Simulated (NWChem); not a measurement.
```
      SMILES  formula       geometry optimised at
-  ---------  -------  --------------------------
A  C1C[Se]C1   C3H6Se               PBE0/def2-SVP
B     CB(C)C    C3H9B  B3LYP/6-31G* (spherical d)
C     BC(C)C    C3H9B  B3LYP/6-31G* (spherical d)
D   C=C[Se]C   C3H6Se               PBE0/def2-SVP
```

Q: Rank by dipole moment, lowest first, as NWChem gives it at PBE0/def2-SVP. Flexible species stand in one conformer each, which need not be the lowest.

A: B (0.01 D), C (0.64 D), D (1.37 D), A (1.71 D)
